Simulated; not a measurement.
# CaSiBH (built on the sites of a database entry of CaAlSiH): from the cell to its phonons, part 2 of 2

Task: relax CaSiBH (built on the sites of a database entry of CaAlSiH), then find its harmonic phonons.

DFT PBEsol, scalar-relativistic, plane waves, PAW.

So far. Step 4 (Tight relaxation): The largest force component left is 0.32 meV/Å and the pressure is 0.001 GPa, within the tolerances set. The cell now holds 12.55 Å³/atom. Step 5 (Linear response at the zone centre): Before it was imposed, the acoustic sum rule was missed by 3.9e-5 eV/Å². Small misses are needed for a sound result but don't prove that mesh and cutoff are converged. The lowest optical mode is real, 241 cm⁻¹. The relaxed cell has a = 3.589, c = 4.498 Å (conventional setting).

The structure was built from a prototype and need not be the compound's stable phase.

## (6) Response at finite wavevector

Stability and thermal properties need the whole zone. Linear response on a 3×3×2 q mesh gives force constants as far as a supercell of that size would.

Contents of input.yaml:

```yaml
crystal:
  lattice:
    - [3.5893421526, 0.0, 0.0]
    - [-1.7946710763, 3.108461487, 0.0]
    - [0.0, 0.0, 4.498455722]
  atoms:
    - { symbol: Ca, position: [0.0, 0.0, 1.0176578133] }
    - { symbol: B, position: [0.6666666667, 0.3333333333, 0.4193465857] }
    - { symbol: Si, position: [0.3333333333, 0.6666666667, 0.5357300161] }
    - { symbol: H, position: [0.6666666667, 0.3333333333, 0.1339655848] }
kpoints:
  mp_grid: { grid: [12, 12, 8] }
hamiltonian:
  xc: pbesol
scf:
  occupations: { method: gaussian, width: 0.01 }
output:
  eigenvalues: true
phonons:
  method: dfpt
  qmesh: [3, 3, 2]
  temperatures: { t_max: 1000, t_step: 50 }
  qpath:
    path:
      - [[0.0, 0.0, 0.0], [0.5, 0.0, 0.0], [0.33333333, 0.33333333, 0.0], [0.0, 0.0, 0.0], [0.0, 0.0, 0.5], [0.5, 0.0, 0.5], [0.33333333, 0.33333333, 0.5], [0.0, 0.0, 0.5]]
      - [[0.5, 0.0, 0.5], [0.5, 0.0, 0.0]]
      - [[0.33333333, 0.33333333, 0.5], [0.33333333, 0.33333333, 0.0]]
    npoints: 10
```

On the command line:

```bash
$ dft run input.yaml --threads 4 --pin off --max-ram 7168MiB --backend cpu --events-out ev --progress --plain --runs-dir out
```

Numbers of over 12 decimals in the logs are rounded to 6 here.

Log:

```text
Warning: phonons: the dynamical matrix that this run interpolates holds no multipole term above the dipole-dipole one, and a site of this crystal is no centre of inversion, so its interpolated transverse optical and acoustic branches and sound speeds can stay off near Gamma, and the density of states and the thermodynamics with them. What a run solves at a wave vector of phonons.qpoints, Gamma apart, where the deck admits one, is free of this, and under fd what a larger phonons.supercell samples
[...]
Crystal: 4 atoms, lattice volume = 50.191 Å³
Basis set: ecut = 420 eV, 981 PW (Γ), exchange–correlation on 48×48×64 points (8 copies of the dense FFT grid, shifted against one another)
Bands: 13, of which v1, the nominal top of the filled ones, is band 9 counted from 1 (8 counted from 0)
Symmetry: 6 space group operations
k-points: 131 of 1152 (time reversal used)
[...]
SCF iter   1: F=—  HF=-2584.969293 eV  |F-HF|=—  |Δ(HF+E_count)|=         —  Δρ=5.85e-3  dr2=2.42e-2  ethr=1.77e-3  ⟨swp⟩=7.3  Hψ=12508  notcnv=0
[...]
SCF iter   9: F=-2584.962250 eV  HF=-2584.962250 eV  |F-HF|=3.64e-12  |Δ(HF+E_count)|=  2.52e-10  Δρ=1.15e-7  dr2=7.97e-12  ethr=1.00e-12  ⟨swp⟩=4.0  Hψ=8139  notcnv=0
SCF 1 converged in 9 iterations: F = -2584.962250 eV  dr2 = 7.97e-12
[...]
SCF iter   5: F=-2584.962250 eV  HF=-2584.962250 eV  |F-HF|=3.64e-12  |Δ(HF+E_count)|=  7.28e-12  Δρ=1.09e-7  dr2=4.84e-12  ethr=1.00e-12  ⟨swp⟩=1.5  Hψ=4018  notcnv=0
SCF 2 converged in 5 iterations: F = -2584.962250 eV  dr2 = 4.84e-12
k-points: 320 of 1152 (irreducible under 2 space group operations, time reversal used)
[...]
SCF iter   5: F=-2584.962250 eV  HF=-2584.962250 eV  |F-HF|=5.14e-11  |Δ(HF+E_count)|=  2.00e-11  Δρ=3.50e-7  dr2=7.65e-11  ethr=1.00e-12  ⟨swp⟩=4.1  Hψ=18011  notcnv=0
SCF 3 converged in 5 iterations: F = -2584.962250 eV  dr2 = 7.65e-11
NSCF: frozen V_eff on 270 k-points
[...]
── the response to a field inside a basis, on 12×12×8 k-points: an SCF that follows is theirs, and a resumed run solves both again ──
Bands: 10, of which v1, the nominal top of the filled ones, is band 9 counted from 1 (8 counted from 0)
k-points: 312 of 1152 (irreducible under 2 space group operations, time reversal used)
[...]
Eigensolver: Dense (312 Hₖ)
SCF iter   1: F=—  HF=-2584.960979 eV  |F-HF|=—  |Δ(HF+E_count)|=         —  Δρ=1.35e-4  dr2=1.71e-6  ethr=1.00e-1
[...]
SCF iter   3: F=-2584.960981 eV  HF=-2584.960981 eV  |F-HF|=6.27e-8  |Δ(HF+E_count)|=   6.74e-7  Δρ=1.08e-5  dr2=8.51e-8  ethr=2.09e-9
SCF 1 converged in 3 iterations: F = -2584.960981 eV  dr2 = 8.51e-8
[...]
DFPT response loops at q = (0, 0, 0) (fractional): preconditioner auto → Resta (q_TF=auto, 2.300 Å⁻¹)  ε∞=18.3 (no band partly filled); β = 1.00, the filter's whole step (`scf.mixing.beta` (0.50) is not read by the response loops at its default; to damp them type it under 1.00, their step now; it binds the ground state too); Broyden in place of MSR1
[...]
SCF converged after 9 iterations
Free energy (F): -2584.962250 eV
[...]
Internal energy: -2584.962250 eV  (E = F + TS)
E sigma→0 (E₀):  -2584.962250 eV
Fermi energy:    9.059023 eV
[...]
--- Band table (eV; the first three rows and the last of 131) ---
  k-point 0: bands = [... 5 lower, 2.6659, 6.8067, 7.6695, 7.6695, 10.9589, 12.3983, 12.3983, 13.1144]
  k-point 1: bands = [... 5 lower, 2.3880, 7.1325, 7.7155, 7.7155, 11.0081, 12.0162, 12.0162, 12.8182]
  k-point 2: bands = [... 5 lower, 1.7888, 7.8350, 7.8350, 7.8684, 11.1333, 11.4854, 11.4854, 12.3528]
  k-point 130: bands = [... 5 lower, 1.2291, 3.8654, 4.3986, 7.0111, 11.2266, 12.7919, 13.6632, 13.8464]
--- Phonons (Γ-DFPT): 8 representative perturbations + reference (Σ response iterations 24) ---
  ASR residual: 3.890e-5 → 0.000e0 eV/Å²; symmetrization residual: 2.594e-7 eV/Å²
  ASR residual per site (eV/Å²): 1.72e-5 8.71e-6 3.89e-5 1.89e-5
[...]
Unit cell's response to a homogeneous field: 3 representative field directions (Σ response iterations 12)
  ε∞ (high-frequency dielectric tensor):
       12.911428     0.000000    -0.000000
        0.000000    12.911428    -0.000000
       -0.000000    -0.000000    13.482676
  ε⁰ (static dielectric tensor): not given — the deck does not say what the cell's rigid motions are, and on a molecule in a box or a wire the rigid rotations would enter the sum over the modes at Γ. For a crystal or a slab, whose only rigid motions are the translations, set phonons.rigid_motions: translations.
  Born effective charges Z* (e; rows j = field, columns β = displacement):
    site 0:
         1.96233    0.00000   -0.00000
         0.00000    1.96233    0.00000
        -0.00000    0.00000    2.63570
    site 1:
        -0.80607    0.00000    0.00000
        -0.00000   -0.80607   -0.00000
         0.00000   -0.00000    0.60432
    site 2:
        -0.29870   -0.00000    0.00000
        -0.00000   -0.29870   -0.00000
         0.00000    0.00000   -1.57687
    site 3:
        -0.85755   -0.00000    0.00000
        -0.00000   -0.85755    0.00000
         0.00000    0.00000   -1.66315
  Z* charge neutrality: 1.019e-3 e pre-enforcement
  solved inside a basis spanned on the 12×12×8 k-mesh, on 12×12×8 k-points, its susceptibility summed on 16×16×12: ε∞ is read to err by 3.9e-2, Z* by 1.2e-2 e; Z* is corrected for what the basis lacks
  optical modes at Γ without the LO–TO term, one row a degenerate level:
      ω (cm⁻¹)  modes    IR ((D/Å)²/amu)
        240.88      2             4.7219
        247.77      1             8.1704
        444.02      1             0.0587
        602.78      2             2.3367
       1139.16      2            33.9576
       1885.94      1            61.9010
  optical modes at Γ + LO–TO along q̂ = [1.0000, 0.0000, 0.0000]:
      ω (cm⁻¹)  modes    IR ((D/Å)²/amu)
        240.88      1             2.3609
        247.77      1             8.1704
        255.66      1             2.1070
        444.02      1             0.0587
        602.78      1             1.1684
        605.85      1             1.0903
       1139.16      1            16.9788
       1163.66      1            17.3108
       1885.94      1            61.9010
  optical modes at Γ + LO–TO along q̂ = [0.0000, 1.0000, 0.0000]:
      ω (cm⁻¹)  modes    IR ((D/Å)²/amu)
        240.88      1             2.3609
        247.77      1             8.1704
        255.66      1             2.1070
        444.02      1             0.0587
        602.78      1             1.1684
        605.85      1             1.0903
       1139.16      1            16.9788
       1163.66      1            17.3108
       1885.94      1            61.9010
  optical modes at Γ + LO–TO along q̂ = [0.0000, 0.0000, 1.0000]:
      ω (cm⁻¹)  modes    IR ((D/Å)²/amu)
        240.88      2             4.7219
        292.80      1             7.2958
        444.26      1             0.0778
        602.78      2             2.3367
       1139.16      2            33.9576
       1937.33      1            62.7566
--- Phonons (arbitrary-q DFPT): 6 irreducible q on the 3×3×2 mesh ---
  q = [0.0000, 0.0000, 0.0000] (star 1, of the zone-centre solve; hermiticity 3.52e-8, symmetrization 2.16e-14): -0.00 0.00 0.00 240.88 240.88 247.77 444.02 602.78 602.78 1139.16 1139.16 1885.94
  q = [0.0000, 0.0000, -0.5000] (star 1, 8 solved perturbations in 1804 linear systems a pass and spin channel, the states on 320 of 1152 k-point pairs; hermiticity 7.27e-6, symmetrization 3.96e-7): 140.83 140.83 199.97 200.95 200.95 244.76 455.86 602.05 602.05 1149.63 1149.63 1950.61
  q = [0.0000, 0.3333, 0.0000] (star 6, 12 solved perturbations on 624 of 1152 k-point pairs; hermiticity 6.04e-8, symmetrization 4.51e-8): 148.88 159.62 214.12 256.40 271.00 308.65 438.51 561.98 596.63 1141.43 1168.47 1897.64
[...]
sum rule: each row above includes the acoustic sum rule's correction from the zone centre's row sums; it moved no ω² by more than (2.26 cm⁻¹)²
  mesh force constants: q→R imaginary residual 0.00e0; ASR residual 3.890e-5 → 0.000e0 eV/Å²; symmetrization residual 1.421e-14 eV/Å²
  interpolated dispersion: 94 rows × 12 modes
  density of states and harmonic sums: on the 21×21×14 q-mesh, interpolated from the force constants of a 3×3×2 supercell (with the dipole–dipole term)
  largest difference from the sums on the solved wave vectors: F 3.19e-2 eV, S 4.63e-5 and C_V 1.42e-5 eV/K
  zero-point energy: 0.442253 eV/cell   skipped modes (ω ≤ 0): 3   left out of the sums: 4.05e-5 of the cell's modes: C_V's classical limit lies that fraction below 3 k_B per atom; for a crystal, a wire or a layer, F and S can be off by more, and a phonons.interpolated_qmesh denser along its periods is the remedy for the sampling
```

Run time: 4.6 min. Hardware: 4 threads of Arm Neoverse V2, shared host; peak memory 1.6 GiB; 18 min of CPU time.

Numbers from this step:

```
sum-rule residual before enforcement                    : 3.89e-5 eV/Å²
lowest frequency on the path                            : 0 cm⁻¹
highest frequency on the path or at a solved wavevector : 1951 cm⁻¹
lowest mode on the q mesh (acoustic modes at Γ apart)   : 128.3 cm⁻¹
```

Frequencies (cm⁻¹) solved at each irreducible wavevector; negative means imaginary. Frequencies by wavevector, by row:

```csv
q in reciprocal lattice units,star,mode 1,mode 2,mode 3,mode 4,mode 10,mode 11,mode 12
0 0 0,1,0,0,0,240.9,1139,1139,1886
0 0 -0.5,1,140.8,140.8,200,200.9,1150,1150,1951
0 0.3333 0,6,148.9,159.6,214.1,256.4,1141,1168,1898
0 0.3333 -0.5,6,128.3,154.4,193.9,258.3,1140,1155,1896
0.3333 0.3333 0,2,160.1,192.6,195.9,301.7,1129,1168,1901
0.3333 0.3333 -0.5,2,146,198.1,237.4,259.8,1123,1192,1863
```

Interpolated from a 3×3×2 q mesh, rough between the solved points, with the LO-TO term (at Γ the limit along the path; where Γ stands inside the path, tables give the limit on arrival). The phonon branches at the labelled points (cm⁻¹):

```csv
point,branch 1,branch 2,branch 3,branch 4,branch 9,branch 10,branch 11,branch 12
Γ,0,0,0,241,606,1139,1164,1886
halfway,123,132,206,244,603,1142,1168,1894
M,164,182,230,257,585,1140,1167,1901
halfway,160,181,217,281,583,1134,1168,1901
K,160,193,196,302,582,1129,1168,1901
halfway,120,162,220,242,599,1141,1168,1896
Γ,0,0,0,241,606,1139,1164,1886
halfway,88,88,123,226,602,1144,1144,1944
A,141,141,200,201,602,1150,1150,1951
halfway,143,152,178,242,601,1141,1152,1914
L,115,156,225,271,585,1140,1159,1878
halfway,130,179,229,270,581,1128,1179,1871
H,146,198,237,260,579,1123,1192,1863
halfway,128,175,183,240,597,1135,1160,1904
A,141,141,200,201,602,1150,1150,1951
jump to L,115,156,225,271,585,1140,1159,1878
halfway,139,169,230,265,585,1140,1163,1890
M,164,182,230,257,585,1140,1167,1901
jump to H,146,198,237,260,579,1123,1192,1863
halfway,153,197,206,292,580,1126,1180,1882
K,160,193,196,302,582,1129,1168,1901
```

The phonon density of states has structure finer than the step of the table below, so its rows give means over 100 cm⁻¹, whole bins alone (the curve runs from 10 to 1950 cm⁻¹). Peaks (cm⁻¹: height): 150.0: 0.0289, 270.0: 0.0399, 450.0: 0.0306, 590.0: 0.0443, 1130.0: 0.0337, 1170.0: 0.0357, 1890.0: 0.0291.

Tetrahedra on a 21×21×14 mesh, mean over bins of 20 cm-1. Interpolated from a 3×3×2 q mesh, rough between the solved points. The phonon density of states by wavenumber; means over each step:

```csv
wavenumber (cm⁻¹),phonon density of states (1/cm⁻¹/cell)
100,0.0107
200,0.0245
300,0.0246
400,0.00697
500,0.00678
600,0.0163
700,0
800,0
900,0
1000,0
1100,0.00955
1200,0.0104
1300,0
1400,0
1500,0
1600,0
1700,0
1800,0
1900,0.00992
```

The partial phonon density of states has structure finer than the step of the table below, so its rows give means over 50 cm⁻¹, whole bins alone (the curve runs from -10 to 2019 cm⁻¹). Peaks (cm⁻¹: height): B 258.0: 0.00436, 436.6: 0.0142, 589.7: 0.0264; Ca 155.9: 0.0225; H 1151.2: 0.0334, 1891.3: 0.0188; Si 270.7: 0.0216, 449.4: 0.00755, 589.7: 0.00421.

Phonopy on the run's constants, 19x19x13 mesh, Gaussian sigma 14.5 cm-1. Interpolated from a 3×3×2 q mesh, rough between the solved points. Table of partial phonon density of states by wavenumber; means over each step; values in 1/cm⁻¹/cell:

```csv
wavenumber (cm⁻¹),B,Ca,H,Si
50,1.2e-4,5.4e-4,1.2e-5,3.3e-4
100,7.4e-4,0.00572,8.1e-5,0.00189
150,0.00142,0.0202,2.4e-4,0.00364
200,0.00200,0.0160,2.7e-4,0.00450
250,0.00399,0.00986,2.4e-4,0.0156
300,0.00296,0.00544,1.9e-4,0.0170
350,9.9e-4,0.00123,6.5e-5,0.00461
400,0.00193,7.1e-5,1.2e-4,9.1e-4
450,0.0100,3.6e-4,6.4e-4,0.00537
500,0.00175,2.5e-5,2.8e-5,3.7e-4
550,0.0140,9.8e-5,5.2e-5,0.00243
600,0.0178,8.3e-5,8.9e-5,0.00306
650,6.9e-4,2.8e-6,2.8e-6,1.5e-4
700,0,0,0,0
750,0,0,0,0
800,0,0,0,0
850,0,0,0,0
900,0,0,0,0
950,0,0,0,0
1000,0,0,0,0
1050,0,0,2.0e-6,0
1100,2.6e-5,2.9e-5,0.00484,6.1e-6
1150,1.7e-4,2.0e-4,0.0286,8.8e-5
1200,4.1e-5,4.3e-5,0.00597,3.4e-5
1250,0,0,1.3e-5,0
1300,0,0,0,0
1350,0,0,0,0
1400,0,0,0,0
1450,0,0,0,0
1500,0,0,0,0
1550,0,0,0,0
1600,0,0,0,0
1650,0,0,0,0
1700,0,0,0,0
1750,0,0,0,0
1800,0,0,2.0e-6,0
1850,2.1e-4,0,0.00278,0
1900,0.00103,0,0.0138,0
1950,1.4e-4,0,0.00202,0
```

Symmetry leaves 6 wavevectors to solve. The lowest mode among them, the acoustic zeros apart, lies at q = (0, 0.333, -0.5) and is real, 128 cm⁻¹.

## (7) Isotope substitution, element B, natural mass 10.81 amu

An isotope changes the mass and not the force constants, so no new electronic calculation is needed; the shifts show which modes move this element.

The same force constants with the mass of B changed from 10.810 to 10.013 u (phonopy, no LO-TO term). Both lists are sorted by frequency; levels can cross, so a row need not hold one and the same mode. Modes under 3 cm⁻¹ are left out. Isotope shifts, by row, the first 40 of 45 rows:

```csv
q,rank,natural mass (cm⁻¹),changed mass (cm⁻¹)
0 0 0,4,240.9,241.9
0 0 0,5,240.9,241.9
0 0 0,6,247.8,249.9
0 0 0,7,444,454
0 0 0,8,602.8,620.5
0 0 0,9,602.8,620.5
0 0 0,10,1139,1139
0 0 0,11,1139,1139
0 0 0,12,1886,1891
0 0 -0.5,1,140.8,141.4
0 0 -0.5,2,140.8,141.4
0 0 -0.5,3,200,201.7
0 0 -0.5,4,200.9,201.9
0 0 -0.5,5,200.9,201.9
0 0 -0.5,6,244.8,245.4
0 0 -0.5,7,455.9,467.1
0 0 -0.5,8,602,619.7
0 0 -0.5,9,602,619.7
0 0 -0.5,10,1150,1150
0 0 -0.5,11,1150,1150
0 0 -0.5,12,1951,1955
0 0.3333 0,1,148.9,149
0 0.3333 0,2,159.6,159.9
0 0.3333 0,3,214.1,215.4
0 0.3333 0,4,256.4,257.9
0 0.3333 0,5,271,272.1
0 0.3333 0,6,308.6,309.9
0 0.3333 0,7,438.5,449.5
0 0.3333 0,8,562,579.4
0 0.3333 0,9,596.6,617
0 0.3333 0,10,1141,1142
0 0.3333 0,11,1168,1169
0 0.3333 0,12,1898,1903
0 0.3333 -0.5,1,128.3,128.8
0 0.3333 -0.5,2,154.4,154.7
0 0.3333 -0.5,3,193.9,194.5
0 0.3333 -0.5,4,258.3,259.7
0 0.3333 -0.5,5,270.2,271
0 0.3333 -0.5,6,325.9,327.4
0 0.3333 -0.5,7,436.8,448.2
```

A mode of this element alone would shift by +3.90 %. The highest zone-centre frequency without the field goes from 1885.9 to 1891.1 cm⁻¹ (+0.3 %). The product of the frequency ratios over all optical modes at Γ is 1.105; the product rule, (m/m′)^(3k/2) (M′/M)^(3/2) with k = 1 such atoms and M the mass of the cell, gives 1.105.

## (8) Another isotope, element Ca, natural mass 40.078 amu

The same for Ca, from 40.08 to 47.95 u.

A mode of this element alone would shift by -8.58 %. The highest zone-centre frequency without the field goes from 1885.9 to 1885.9 cm⁻¹ (+0.0 %). The product of the frequency ratios over all optical modes at Γ is 0.880; the product rule, (m/m′)^(3k/2) (M′/M)^(3/2) with k = 1 such atoms and M the mass of the cell, gives 0.880.

## (9) Another isotope, element H, natural mass 1.008 amu

The same for H, from 1.01 to 2.01 u.

The same force constants with the mass of H changed from 1.008 to 2.014 u (phonopy, no LO-TO term). Both lists are sorted by frequency; levels can cross, so a row need not hold one and the same mode. Modes under 3 cm⁻¹ are left out. Isotope shifts, by row, the first 40 of 45 rows:

```csv
q,rank,natural mass (cm⁻¹),changed mass (cm⁻¹)
0 0 0,4,240.9,240.8
0 0 0,5,240.9,240.8
0 0 0,6,247.8,245.2
0 0 0,7,444,436.2
0 0 0,8,602.8,602.2
0 0 0,9,602.8,602.2
0 0 0,10,1139,811.8
0 0 0,11,1139,811.8
0 0 0,12,1886,1381
0 0 -0.5,1,140.8,139.9
0 0 -0.5,2,140.8,139.9
0 0 -0.5,3,200,197.9
0 0 -0.5,4,200.9,200.9
0 0 -0.5,5,200.9,200.9
0 0 -0.5,6,244.8,244.3
0 0 -0.5,7,455.9,447.4
0 0 -0.5,8,602,601.6
0 0 -0.5,9,602,601.6
0 0 -0.5,10,1150,819.3
0 0 -0.5,11,1150,819.3
0 0 -0.5,12,1951,1423
0 0.3333 0,1,148.9,148.7
0 0.3333 0,2,159.6,158.8
0 0.3333 0,3,214.1,211.9
0 0.3333 0,4,256.4,256
0 0.3333 0,5,271,269.8
0 0.3333 0,6,308.6,307.2
0 0.3333 0,7,438.5,430.1
0 0.3333 0,8,562,561.3
0 0.3333 0,9,596.6,594.4
0 0.3333 0,10,1141,814
0 0.3333 0,11,1168,834.4
0 0.3333 0,12,1898,1390
0 0.3333 -0.5,1,128.3,127.8
0 0.3333 -0.5,2,154.4,153.3
0 0.3333 -0.5,3,193.9,192.6
0 0.3333 -0.5,4,258.3,258.3
0 0.3333 -0.5,5,270.2,269
0 0.3333 -0.5,6,325.9,324.4
0 0.3333 -0.5,7,436.8,428.2
```

A mode of this element alone would shift by -29.26 %. The highest zone-centre frequency without the field goes from 1885.9 to 1381.1 cm⁻¹ (-26.8 %). The product of the frequency ratios over all optical modes at Γ is 0.361; the product rule, (m/m′)^(3k/2) (M′/M)^(3/2) with k = 1 such atoms and M the mass of the cell, gives 0.361.

## (10) Another isotope, element Si, natural mass 28.085 amu

The same for Si, from 28.09 to 29.97 u.

The same force constants with the mass of Si changed from 28.085 to 29.974 u (phonopy, no LO-TO term). Both lists are sorted by frequency; levels can cross, so a row need not hold one and the same mode. Modes under 3 cm⁻¹ are left out. Isotope shifts, by row, the first 40 of 45 rows:

```csv
q,rank,natural mass (cm⁻¹),changed mass (cm⁻¹)
0 0 0,4,240.9,237.8
0 0 0,5,240.9,237.8
0 0 0,6,247.8,245.6
0 0 0,7,444,438.6
0 0 0,8,602.8,598.1
0 0 0,9,602.8,598.1
0 0 0,10,1139,1139
0 0 0,11,1139,1139
0 0 0,12,1886,1886
0 0 -0.5,1,140.8,139.7
0 0 -0.5,2,140.8,139.7
0 0 -0.5,3,200,197.3
0 0 -0.5,4,200.9,197.6
0 0 -0.5,5,200.9,197.6
0 0 -0.5,6,244.8,242.6
0 0 -0.5,7,455.9,451.3
0 0 -0.5,8,602,597.4
0 0 -0.5,9,602,597.4
0 0 -0.5,10,1150,1150
0 0 -0.5,11,1150,1150
0 0 -0.5,12,1951,1951
0 0.3333 0,1,148.9,148.2
0 0.3333 0,2,159.6,158.9
0 0.3333 0,3,214.1,212.4
0 0.3333 0,4,256.4,250.9
0 0.3333 0,5,271,267.5
0 0.3333 0,6,308.6,300.5
0 0.3333 0,7,438.5,434.7
0 0.3333 0,8,562,558.4
0 0.3333 0,9,596.6,594.4
0 0.3333 0,10,1141,1141
0 0.3333 0,11,1168,1168
0 0.3333 0,12,1898,1898
0 0.3333 -0.5,1,128.3,127.6
0 0.3333 -0.5,2,154.4,153.8
0 0.3333 -0.5,3,193.9,192.2
0 0.3333 -0.5,4,258.3,252.7
0 0.3333 -0.5,5,270.2,266.2
0 0.3333 -0.5,6,325.9,318.5
0 0.3333 -0.5,7,436.8,433
```

A mode of this element alone would shift by -3.20 %. The highest zone-centre frequency without the field goes from 1885.9 to 1885.9 cm⁻¹ (-0.0 %). The product of the frequency ratios over all optical modes at Γ is 0.939; the product rule, (m/m′)^(3k/2) (M′/M)^(3/2) with k = 1 such atoms and M the mass of the cell, gives 0.939.

## (11) Summary of results

- space group after relaxation (within 0.01 Å): P3m1
- volume per atom: 12.5 Å³
- gap on the k-mesh: 0.179 eV
- highest optical mode at the zone centre (no LO-TO term): 1886 cm⁻¹
- lowest optical zone-centre mode: 241 cm⁻¹
- lowest mode on the q mesh (acoustic modes at Γ apart): 128 cm⁻¹
- highest frequency on the path or at a solved wavevector: 1951 cm⁻¹
- imaginary modes on the 3×3×2 q mesh: none

What this shows: The structure is a minimum as far as tested: no mode is imaginary at the 6 irreducible wavevectors of the 3×3×2 mesh, and the softest away from the acoustic zeros lies at 128 cm⁻¹. Without the field, the optical modes at Γ span 241 to 1886 cm⁻¹. The highest mode in this list at Γ, 1885.9 cm⁻¹, is mostly motion of H (93 % of the kinetic energy). The q mesh stands for a supercell only 9.0 Å across, so branches between the solved wavevectors are rough. The program warns that the interpolation holds no quadrupole term, so branches close to Γ can be off in this crystal. The starting cell was built on a prototype and not taken from a measurement, so the phase need not exist. These are harmonic frequencies at zero temperature: anharmonic shifts, linewidths and thermal expansion are left out.

[Logs are printed without paths, hosts, clocks, repeated set-up lines and the standing remarks that a program may print on its own settings, such as how far it seeks lower states.]

[Hosts, paths, dates, database ids (printed as entryN), source tags and the programs' standing remarks are cut or masked in the printed files.]
